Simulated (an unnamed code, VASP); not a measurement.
## Ta3N5 in two plane-wave programs

Wanted: the spread between two codes on one cell, functional and k mesh.

Program: the unnamed code. Level of theory: plane waves, with VASP 6.6.1 beside it; single point at HSE06. Results are calculated unless marked as measured.

**1. Starting point**

Symmetry: Cmcm, No. 63, orthorhombic system. Conventional cell: a = 3.886 Å, b = 10.212 Å, c = 10.262 Å, α = 90.00°, β = 90.00°, γ = 90.00°. Nearest to Ta lie 6 N at 2.04 to 2.14 Å. Nearest to Ta lie 6 N at 1.96 to 2.24 Å. N has 4 Ta at 2.06 to 2.22 Å nearest. Nearest to N lie 3 Ta at 1.96 to 2.04 Å. Nearest to N lie 4 Ta at 2.03 to 2.24 Å. Farther neighbours and most contacts between anions are not listed.

Coordinates:

```xyz
16
Lattice="1.9431 -5.1059 0.0000 1.9431 5.1059 0.0000 0.0000 0.0000 10.2624" Properties=species:S:1:pos:R:3 pbc="T T T"
Ta    1.9431   -3.0932    2.5656
Ta    1.9431    3.0932    7.6968
Ta    1.9431   -3.7319    5.7373
Ta    1.9431    3.7319    0.6061
Ta    1.9431    3.7319    4.5251
Ta    1.9431   -3.7319    9.6563
N     1.9431    2.6879    2.5656
N     1.9431   -2.6879    7.6968
N     1.9431   -4.6258    1.2263
N     1.9431    4.6258    6.3575
N     1.9431    4.6258    9.0361
N     1.9431   -4.6258    3.9049
N     1.9431   -1.9543    0.7572
N     1.9431    1.9543    5.8884
N     1.9431    1.9543    9.5052
N     1.9431   -1.9543    4.3740
```

**2. The unnamed code: single point, HSE06**

The unnamed code runs on its default PAW (the set named soft_2) files.

A single point gives forces, pressure and levels at one fixed geometry, so differences don't come from the geometry; what else differs is listed under the comparison.

input.yaml

```yaml
crystal:
  lattice:
    - [1.9431, -5.1059, 0.0]
    - [1.9431, 5.1059, 0.0]
    - [0.0, 0.0, 10.2624]
  atoms:
    - { symbol: Ta, position: [0.8029, 0.1971, 0.25] }
    - { symbol: Ta, position: [0.1971, 0.8029, 0.75] }
    - { symbol: Ta, position: [0.86545, 0.13455, 0.55906] }
    - { symbol: Ta, position: [0.13455, 0.86545, 0.05906] }
    - { symbol: Ta, position: [0.13455, 0.86545, 0.44094] }
    - { symbol: Ta, position: [0.86545, 0.13455, 0.94094] }
    - { symbol: "N", position: [0.23678, 0.76322, 0.25] }
    - { symbol: "N", position: [0.76322, 0.23678, 0.75] }
    - { symbol: "N", position: [0.95299, 0.04701, 0.11949] }
    - { symbol: "N", position: [0.04701, 0.95299, 0.61949] }
    - { symbol: "N", position: [0.04701, 0.95299, 0.88051] }
    - { symbol: "N", position: [0.95299, 0.04701, 0.38051] }
    - { symbol: "N", position: [0.69138, 0.30862, 0.07378] }
    - { symbol: "N", position: [0.30862, 0.69138, 0.57378] }
    - { symbol: "N", position: [0.30862, 0.69138, 0.92622] }
    - { symbol: "N", position: [0.69138, 0.30862, 0.42622] }
hamiltonian:
  xc: { exchange: pbe, correlation: pbe, exx: { coeff: 0.25, omega: 0.2 } }
  pseudopotentials: { kind: paw }
kpoints:
  mp_grid: { grid: [4, 4, 1] }
scf:
  occupations: { method: gaussian, width: 0.01 }
  n_extra_bands: 8
output:
  forces: true
  stress: true
  eigenvalues: true
```

Launch:

```sh
dft run input.yaml --threads 4 --pin off --max-ram 9216MiB --backend cpu --events-out ev --progress --plain --runs-dir out
```

Numbers of over 12 decimals in the logs are rounded to 6 here.

Log:

```text
Warning: output.stress: scf.convergence.dr2_threshold = 1e-7 eV (the SCF's general default) is looser than the 1.6e-9 eV advised for a printed stress (1e-10 eV for each atom of the cell: 16). What an SCF threshold leaves in a stress goes as its square root, and in the free energy as the threshold itself, and one threshold admits the most on a small cell: [figures from the program's tests cut] Set scf.convergence.dr2_threshold to 1.6e-9 eV or tighter. The threshold is an SCF's pass mark: one that does not reach it within its budget of iterations ends unconverged, or closes short of it on a stop that the run arms, and scf.convergence.dr2_threshold's page says what that costs each kind of run
Warning: output.stress: scf.exx.energy_threshold = 1e-6 eV is looser than the 1.6e-7 eV advised for a stress under a hybrid functional (1e-8 eV for each atom of the cell: 16). Every SCF of the exchange loop can meet its threshold on dr2 while the loop round them stops early: no threshold on dr2 bounds what that leaves in the stress. Set scf.exx.energy_threshold to 1.6e-7 eV or tighter. The threshold is the loop's pass mark: a loop that does not reach it within its budget of cycles ends unconverged, and scf.exx.energy_threshold's page has the law
scf.n_extra_bands = 8 over 64 filled bands (N_el = 128.0): the run solves 72 bands
exact exchange: scf.exx.singularity resolves to wigner_seitz, which cuts the screened interaction at the faces of the exchange supercell's Wigner-Seitz cell, so that each pair interacts once, at the shortest of its separations (the periodic images that this leaves out come, for a point-like exchange hole, to about 0.003 eV on a filled level). The cut falls within the interaction's reach, and what an exchange supercel [...]
Engine: dft, aarch64-unknown-linux-gnu
Pseudopotentials: kind: paw
Pseudopotential: Ta, paw, valence charge 13, recommended cutoff 420 eV (normal), Ta.paw
Pseudopotential: N, paw, valence charge 5, recommended cutoff 420 eV (normal), N.paw
Functional definition: unnamed
  parameter a_1 = 0.25
  parameter omega_1 = 0.2/angstrom
  exchange = pbe_x + (-a_1)*pbe_x_sr(omega_1) + a_1*exact_x_sr(omega_1)
  correlation = pbe_c
Crystal: 16 atoms, lattice volume = 203.632 Å³
Basis set: ecut = 420 eV, 3985 PW (Γ), exchange–correlation on 80×80×144 points (8 copies of the dense FFT grid, shifted against one another)
Bands: 72, of which v1, the nominal top of the filled ones, is band 64 counted from 1 (63 counted from 0)
Symmetry: 8 space group operations
Space group: Cmcm (ITA 63), of the structure as read, at distance tolerance 5.9e-5 Å
k-points: 7 of 16
Non-local potential: Ta, projectors of the file, l = 0: 3, l = 1: 2, l = 2: 2, l = 3: 1
Non-local potential: N, projectors of the file, l = 0: 2, l = 1: 2, l = 2: 1
PAW form: soft (Blöchl's): semilocal exchange-correlation on the pseudo side does not see the compensation charge
PAW frozen core: Ta, regenerated for the run's functional, and the local potential with it (the file was generated under x = pbe(κ = 0.804, μ = 0.219515), c = pbe(β = 0.066725))
PAW frozen core: N, regenerated for the run's functional, and the local potential with it (the file was generated under x = pbe(κ = 0.804, μ = 0.219515), c = pbe(β = 0.066725))
PAW one-centre angular grid: Ta, 590 points (default); XC on 64 Gauss nodes
PAW one-centre angular grid: N, 110 points (default); XC on 64 Gauss nodes
Initial density: superposition of atomic densities (neutral atoms: chi_scale 0, normalization atom), corrected by the library's trained network
Initial wavefunctions: pseudopotential atomic-orbital guess
Functional: x = pbe(κ = 0.804, μ = 0.219515), c = pbe(β = 0.066725), warm-up for x = pbe(κ = 0.804, μ = 0.219515) + 0.25 (exact − pbe) at short range (hse, ω = 0.2 Å⁻¹), c = pbe(β = 0.066725)
SCF iter   1: F=—  HF=-63450.000431 eV  |F-HF|=—  |Δ(HF+E_count)|=         —  Δρ=1.16e-2  dr2=3.29e-1  ethr=1.77e-3  ⟨swp⟩=5.3  Hψ=2121  notcnv=0
preconditioner: auto → none  [insulator: Δε(μ)=1.438 eV  Ē_g=8.717 eV  σ=0.010 eV  W_gap=1.00  n_scr=56 (ndim 8)  ℏωp=23.3 eV  f_vac=0.062  D(μ)=0.00/eV (n_scr^D=0)]
SCF iter   2: F=—  HF=-63449.983602 eV  |F-HF|=—  |Δ(HF+E_count)|=   1.68e-2  Δρ=1.10e-2  dr2=2.71e-1  ethr=2.57e-4  ⟨swp⟩=5.9  Hψ=1606  notcnv=0  defer=2
iter 3 solved again at ethr=5.75e-6 eV; its pass at ethr=2.12e-4 eV (dr2=7.36e-3 eV) is discarded
SCF iter   3: F=—  HF=-63449.927708 eV  |F-HF|=—  |Δ(HF+E_count)|=   5.59e-2  Δρ=2.52e-3  dr2=7.92e-3  ethr=5.75e-6  ⟨swp⟩=6.7  Hψ=2694  notcnv=0  defer=4
SCF iter   4: F=—  HF=-63449.928697 eV  |F-HF|=—  |Δ(HF+E_count)|=   9.89e-4  Δρ=1.65e-3  dr2=5.57e-3  ethr=5.75e-6  ⟨swp⟩=5.9  Hψ=1514  notcnv=0  defer=2
SCF iter   5: F=-63449.928196 eV  HF=-63449.928078 eV  |F-HF|=1.19e-4  |Δ(HF+E_count)|=   6.19e-4  Δρ=4.23e-4  dr2=1.19e-4  ethr=4.35e-6  ⟨swp⟩=4.1  Hψ=1263  notcnv=0
SCF 1 stopped early in 5 iterations: F = -63449.928196 eV  dr2 = 1.19e-4
  greatest PAW one-centre occupation: 0.998 electrons in one spin orbital (limit 2), on the Ta atom at site 4 (counted from 0), in its partial waves of l = 0
Initial density: handed on by an earlier stage of this run
Initial wavefunctions: those handed on with the density
[...]
SCF iter   4: F=—  HF=-63453.004881 eV  |F-HF|=—  |Δ(HF+E_count)|=   7.90e-3  Δρ=1.06e-3  dr2=1.29e-3  ethr=9.32e-7  ⟨swp⟩=5.0  Hψ=1896  notcnv=0
[...]
SCF iter   7: F=-63453.007941 eV  HF=-63453.007946 eV  |F-HF|=5.04e-6  |Δ(HF+E_count)|=   4.79e-5  Δρ=6.76e-5  dr2=1.97e-5  ethr=1.32e-7  ⟨swp⟩=3.1  Hψ=1174  notcnv=0
SCF 2 stopped early in 7 iterations: F = -63453.007941 eV  dr2 = 1.97e-5
  Residual-converged pass: ⟨swp⟩=5.0  Hψ=1905  notcnv=0  max |occ|·‖R‖ = 6.0e-6 eV (tolerance 6.7e-6 eV)  dr2=1.86e-5  dr2_onsite=2.74e-7  max |Δocc| = 0.0e0
  greatest PAW one-centre occupation: 0.997 electrons in one spin orbital (limit 2), on the Ta atom at site 5 (counted from 0), in its partial waves of l = 0
hybrid outer 1: dexx = +9.116e-2 eV, tail = 1.39e-4 eV
Exchange kernel: α = 0.2500, screened, ω = 0.2000 Å⁻¹, Wigner–Seitz truncation, v(0) = 1065.6230 eV·Å³, q-mesh 4×4×1, nearest image of the exchange supercell L = 10.26 Å, pair-density grid 27×27×50, without the augmentation charges, whose exchange is taken in its separable form by FFT convolution over the k-point mesh (sized by the pseudopotential files, 25×40×72 at the most), smooth part of the exact exchange by density-matrix convolution
Frozen-core exchange: fock
SCF iter   1: F=—  HF=-63453.006931 eV  |F-HF|=—  |Δ(HF+E_count)|=         —  Δρ=1.36e-4  dr2=4.26e-5  ethr=5.43e-7  ⟨swp⟩=5.3  Hψ=1287  notcnv=0
preconditioner: auto → none  [insulator: Δε(μ)=2.262 eV  Ē_g=10.312 eV  σ=0.010 eV  W_gap=1.00  n_scr=56 (ndim 8)  ℏωp=23.3 eV  f_vac=0.063  D(μ)=0.00/eV (n_scr^D=0)]
SCF iter   2: F=—  HF=-63453.006919 eV  |F-HF|=—  |Δ(HF+E_count)|=   1.19e-5  Δρ=4.07e-5  dr2=3.13e-6  ethr=3.26e-8  ⟨swp⟩=3.4  Hψ=1213  notcnv=0
SCF iter   3: F=—  HF=-63453.006918 eV  |F-HF|=—  |Δ(HF+E_count)|=   4.92e-7  Δρ=1.39e-5  dr2=1.26e-6  ethr=1.82e-9  ⟨swp⟩=4.0  Hψ=1295  notcnv=0
SCF iter   4: F=—  HF=-63453.006931 eV  |F-HF|=—  |Δ(HF+E_count)|=   1.20e-5  Δρ=2.47e-5  dr2=1.27e-6  ethr=2.07e-10  ⟨swp⟩=5.6  Hψ=1856  notcnv=0
SCF iter   5: F=—  HF=-63453.006930 eV  |F-HF|=—  |Δ(HF+E_count)|=   3.60e-7  Δρ=3.74e-6  dr2=2.02e-7  ethr=2.07e-10  ⟨swp⟩=4.1  Hψ=1401  notcnv=0
SCF iter   6: F=—  HF=-63453.006931 eV  |F-HF|=—  |Δ(HF+E_count)|=   9.63e-7  Δρ=7.10e-6  dr2=1.07e-7  ethr=1.33e-11  ⟨swp⟩=5.7  Hψ=1797  notcnv=0
SCF iter   7: F=—  HF=-63453.006931 eV  |F-HF|=—  |Δ(HF+E_count)|=   2.81e-8  Δρ=1.05e-6  dr2=2.05e-8  ethr=1.33e-11  ⟨swp⟩=4.9  Hψ=1433  notcnv=0
SCF iter   8: F=—  HF=-63453.006931 eV  |F-HF|=—  |Δ(HF+E_count)|=   8.58e-8  Δρ=1.56e-6  dr2=4.27e-9  ethr=3.45e-12 (applied; sched 1.61e-12)  ⟨swp⟩=5.6  Hψ=1719  notcnv=0
SCF iter   9: F=-63453.006931 eV  HF=-63453.006931 eV  |F-HF|=1.38e-10  |Δ(HF+E_count)|=  8.44e-10  Δρ=2.34e-7  dr2=2.25e-9  ethr=2.30e-12 (applied; sched 1.61e-12)  ⟨swp⟩=3.0  Hψ=1180  notcnv=0
SCF 3 converged in 9 iterations: F = -63453.006931 eV  dr2 = 2.25e-9
  Residual-converged pass: ⟨swp⟩=3.0  Hψ=1118  notcnv=0  max |occ|·‖R‖ = 1.2e-6 eV (tolerance 1.3e-6 eV)  dr2=2.25e-9  dr2_onsite=3.38e-12  max |Δocc| = 0.0e0
hybrid outer 2: dexx = +1.832e-5 eV, tail = 4.23e-8 eV, Δε = 1.84e-3 eV (about 2.97e-5 eV left of the loop's levels), ΔF = 1.06e-2 eV/Å (tail 7.21e-4)
hybrid SCF converged: 2 outer / 16 inner (+5 warm-up), last move |dexx| = 1.83e-5 eV, tail = 4.23e-8 eV
Stability not checked: this state was not tested for a lower state beside it, because the functional holds exact exchange (a hybrid, or Hartree-Fock), whose exchange loop this test does not read (fock_operator; see scf.lower_state_search)
Free energy (F): -63453.006932 eV
Frozen-core exchange: fock
Harris-Foulkes:  -63453.006932 eV  (|F-HF|=1.38e-10)
Internal energy: -63453.006932 eV  (E = F + TS)
E sigma→0 (E₀):  -63453.006932 eV
Fermi energy:    12.456965 eV
--- Per-component energies (eV) ---
  E_band       = -1237.025128
  E_kinetic    = 3488.637716
  E_local      = -7426.030961  (includes V_loc(G=0)·N_el)
  E_nonlocal   = 545.390171
  E_hartree    = 2624.562658
  E_xc         = -1526.547997
  E_vxc        = -1578.452089  (∫ρ·V_xc dr)
  E_exx        = -354.043490  (= α·E_x^exact, valence–valence)
  E_paw        = -51681.199486  (= ΣΔE_a)
  E_vpaw       = -807.609006  (= ΣTr[D̂ρ^β])
  E_aug_tail   = 0.001773  (compensation charges beyond the density's cutoff)
  E_ewald      = -9103.438537
  E_core_change = -20.338778  (= ΣΔE_core)
  E_smearing   = -0.000000  (= −TS)
  E_closure    = -0.000001  (closes the sum)
  Σ components = -63453.006932   (vs F -63453.006932, Δ=0.00e0)
--- Forces (eV/Å), atoms counted from 1 ---
  atom   1  Ta    -0.00000000    -0.11180521    -0.00000000
  atom   2  Ta     0.00000000     0.11180521     0.00000000
  atom   3  Ta     0.00000000    -0.37793806     0.16732464
  atom   4  Ta    -0.00000000     0.37793806     0.16732464
  atom   5  Ta    -0.00000000     0.37793806    -0.16732464
  atom   6  Ta     0.00000000    -0.37793806    -0.16732464
  atom   7  N     -0.00000000    -0.08619489     0.00000000
  atom   8  N      0.00000000     0.08619489    -0.00000000
  atom   9  N     -0.00000000    -0.10581963    -0.35796836
  atom  10  N      0.00000000     0.10581963    -0.35796836
  atom  11  N      0.00000000     0.10581963     0.35796836
  atom  12  N     -0.00000000    -0.10581963     0.35796836
  atom  13  N     -0.00000000    -0.16441171    -0.00826503
  atom  14  N      0.00000000     0.16441171    -0.00826503
  atom  15  N      0.00000000     0.16441171     0.00826503
  atom  16  N     -0.00000000    -0.16441171     0.00826503
  max |Σ_I F_I| component: 1.11e-16 eV/Å
--- Stress (GPa, compression-positive) ---
       -0.585851      -0.000000      -0.000000
       -0.000000      -0.976244      -0.000000
       -0.000000      -0.000000       0.038497
  P = ⅓ Tr σ = -0.5079 GPa (-5.079 kbar)
--- Band table (eV; the first three rows and the last of 7) ---
  k-point 0: bands = [... 60 lower, 10.4402, 10.7464, 10.9552, 11.3268, 13.8387, 14.1337, 14.5713, 14.9662, ... 4 higher]
  k-point 1: bands = [... 60 lower, 10.3367, 10.5532, 10.6623, 11.2080, 14.3740, 14.9987, 15.1498, 15.3761, ... 4 higher]
  k-point 2: bands = [... 60 lower, 10.1768, 10.2580, 10.7126, 10.9129, 14.1567, 14.1989, 15.1193, 15.4436, ... 4 higher]
  k-point 6: bands = [... 60 lower, 10.2625, 10.3033, 10.4280, 10.9844, 13.5871, 14.2677, 14.7684, 15.4787, ... 4 higher]
```

Wall time 51 s (4 threads of Arm Neoverse V2, shared host); peak memory 2.1 GiB; 2.9 min of CPU time.

The column dr2 measures how far the density is from self-consistency, as an energy; F and HF (Harris–Foulkes) agree once it is small.

The run ends at a pressure of -0.51 GPa, with forces up to 0.41 eV/Å.

(Part 1 of 2 ends here.)

[Lines on the potential files, build, host, timing and source positions are cut from VASP's logs without a mark.]

[Logs are printed without paths, hosts, clocks, repeated set-up lines and the standing remarks that a program may print on its own settings, such as how far it seeks lower states.]

[Hosts, paths, dates, database ids (printed as entryN), source tags and the programs' standing remarks are cut or masked in the printed files.]
